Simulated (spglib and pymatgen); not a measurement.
Space group Immm (No. 71); a = 4.4014 Å, b = 8.7552 Å, c = 16.4342 Å, α = 90.00°, β = 90.00°, γ = 90.00°

```csv
atom,site,symmetry,x,y,z
Sm,4h,m2m,0.5000,0.2381,0.0000
Sm,4j,mm2,0.5000,0.0000,0.2026
Ge,4i,mm2,0.0000,0.0000,0.0743
Ge,4j,mm2,0.0000,0.5000,0.0733
Ge,8l,m..,0.0000,0.1510,0.3012
Pt,8l,m..,0.0000,0.2534,0.1492
```

Question: Decompose the zone-centre vibrations into irreducible representations and say which are IR or Raman active.

Answer: Point group mmm, 16 atoms in the primitive cell, 48 modes. Γ = 8Ag + 3B1g + 5B2g + 8B3g + 2Au + 8B1u + 8B2u + 6B3u. Acoustic: B1u + B2u + B3u. IR active: 7B1u + 7B2u + 5B3u. Raman active: 8Ag + 3B1g + 5B2g + 8B3g. Silent: 2Au. (Labels as in phonopy's character tables, standard setting.)

Question: Which tensor components does the point group allow?

Answer: 
| Property | Result |
|---|---|
| Point group | mmm |
| Centre of inversion | yes |
| Chiral (Sohncke) group | no |
| Spontaneous polarisation | forbidden |
| Dielectric tensor | 3 independent; non-zero ε11, ε22, ε33 |
| Piezoelectric tensor | all zero |
| Elastic tensor | 9 independent; non-zero C11, C12, C13, C22, C23, C33, C44, C55, C66 |

(Cartesian frame: a along x, b in the xy plane; Voigt indices.)

Structure: Materials Project mp-1005755, relaxed with DFT. (spglib and pymatgen; tolerance 0.01 Å.)
